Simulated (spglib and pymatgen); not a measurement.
Simulated powder pattern, Co Kα, λ = 1.79026 Å (kinematic, ideal powder, no thermal factors, no anomalous dispersion; the 14 strongest lines at most, above 1 %, up to 2θ = 90°):

```tsv
2θ (°)	I/Imax (%)
26.51	13
29.80	16
32.70	30
35.31	37
37.91	100
38.47	100
40.23	50
56.47	24
58.76	30
61.89	13
62.12	15
63.43	20
76.43	16
77.84	13
```

### Question
Which structure gives this pattern?
A) La5Ge3, P6₃/mcm (No. 193), a = b = 9.0163 Å, c = 6.9633 Å, α = β = 90.00°, γ = 120.00°
B) LaGe, Cmcm (No. 63), a = 4.5920 Å, b = 13.8497 Å, c = 6.7692 Å, α = β = γ = 90.00°
C) LaBr3, P6₃/m (No. 176), a = b = 8.0540 Å, c = 4.5103 Å, α = β = 90.00°, γ = 120.00°
D) La2O3, P-3m1 (No. 164), a = b = 3.9308 Å, c = 6.1120 Å, α = β = 90.00°, γ = 120.00°

### Answer
A, La5Ge3, P6₃/mcm (No. 193), a = b = 9.0163 Å, c = 6.9633 Å, α = β = 90.00°, γ = 120.00°

Other candidates: La2O3, DFT-relaxed, Materials Project mp-1968; LaBr3, DFT-relaxed, Materials Project mp-23263; LaGe, DFT-relaxed, Materials Project mp-1084830.

The structure is the DFT-relaxed one (GGA, GGA+U or r2SCAN) of Materials Project entry mp-1188469. (spglib and pymatgen; tolerance 0.01 Å.)
